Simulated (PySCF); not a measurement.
Gas-phase reaction: 2 BH + N2 + 2 H = 2 HBNH

Computed with PySCF and rigid-rotor harmonic-oscillator thermochemistry at 1 bar. † marks an energy on the PBE0/def2-TZVP geometry and frequencies; other levels use their own. 6-31G* has spherical d functions here. Open shells (unrestricted): H (multiplicity 2); the rest are closed-shell singlets. B3LYP is the form with VWN-RPA correlation. HBNH: computed as isolated molecules; such fragments, hydroxides, amides, oligomers or adducts are transient or little studied in the gas. The harmonic model lacks anharmonicity and excited electronic states, which grow with temperature; levels with a mode under 35 cm⁻¹ are left out.

| level | ΔE electronic, kJ | ΔH°(298 K), kJ | ΔS°(298 K), J/K | ΔG°(2500 K), kJ |
|---|---|---|---|---|
| B3LYP/6-31G* | -1322 | -1249 | -345 | -346 |
| BLYP/def2-TZVP† | -1322 | -1250 | -345 | -350 |
| HF/6-31G* | -1067 | -988 | -350 | -64 |
| HF/def2-TZVP† | -1070 | -997 | -345 | -97 |
| PBE/def2-SVP | -1374 | -1303 | -346 | -399 |
| PBE0/def2-QZVP† | -1352 | -1280 | -345 | -380 |
| PBE0/def2-SVP† | -1369 | -1297 | -345 | -397 |
| r2SCAN/def2-TZVP† | -1376 | -1304 | -345 | -403 |
| LDA/def2-TZVP† | -1528 | -1456 | -345 | -556 |
| ωB97X-V/def2-TZVP† | -1305 | -1232 | -345 | -332 |
ΔH° is lowest at LDA/def2-TZVP† and highest at HF/6-31G*. No reference value is set beside these.
